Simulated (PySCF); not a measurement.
ClHOS2W, SMILES [Cl][W](=[S])(=[O])[SH], multiplicity 1.

Geometry optimised at B3LYP-D3(BJ)/def2-SVP. The multiplicity is an assumed one; no other spin state was optimised. The structure was generated by enumeration; whether it is a known compound was not checked. The def2 effective core potentials stand for the cores of W; spin–orbit coupling is left out. One conformer was computed; it need not be the lowest.

Two levels are set side by side: TDA-PBE/def2-SVPD (PySCF) and TDA-ωB97X/def2-SVPD (PySCF). Vertical, same geometry. The lowest singlet is HOMO→LUMO 86 % with PBE and HOMO→LUMO+1 67 %, HOMO−1→LUMO+1 14 % with the other functional; states are paired by order. Differences are taken from unrounded values.

```csv
quantity,TDA-PBE
lowest singlet excitation (eV),3.07
lowest triplet excitation (TDA) (eV),2.72
```

**Question.** These are the TDA-PBE values. What does TDA-ωB97X give? (The exact figures need the calculation; the answer reports its results.)

**Answer.** 
```tsv
quantity	TDA-ωB97X	TDA-PBE minus TDA-ωB97X
lowest singlet excitation (eV)	3.22	-0.15
lowest triplet excitation (TDA) (eV)	2.89	-0.17
```

Functionals without exact exchange tend to place singlet excitations lower, as here. Differences between two approximate levels are no errors against the true value.

Rough cost on one machine, each run with all the roots and properties that it gave: TDA-ωB97X against TDA-PBE about 4 times.
